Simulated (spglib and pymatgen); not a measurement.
Space group C2/c (No. 15); a = 14.167 Å, b = 8.153 Å, c = 9.187 Å, α = 90.00°, β = 98.06°, γ = 90.00°

```tsv
atom	site	symmetry	x	y	z
Rb	8f	1	0.3182	0.0860	0.3411
Mo	8f	1	0.1078	0.0728	0.0218
Mo	4e	2	0.0000	0.2899	0.2500
O	8f	1	0.1194	0.2273	0.1806
O	8f	1	0.0250	0.0817	0.4076
O	8f	1	0.3594	0.3103	0.1171
O	8f	1	0.2009	0.0579	0.5809
O	8f	1	0.0517	0.4206	0.3832
```

Problem. How many optical modes are there at Γ, of which symmetry, and which show in IR and Raman spectra?

Solution. Point group 2/m, 30 atoms in the primitive cell, 90 modes. Γ = 22Ag + 23Bg + 22Au + 23Bu. Acoustic: Au + 2Bu. IR active: 21Au + 21Bu. Raman active: 22Ag + 23Bg. Silent: none. (Labels as in phonopy's character tables, standard setting.)

Coordinates from mp-541075 of the Materials Project (computed, not measured). Worked out with spglib and pymatgen to 0.01 Å.
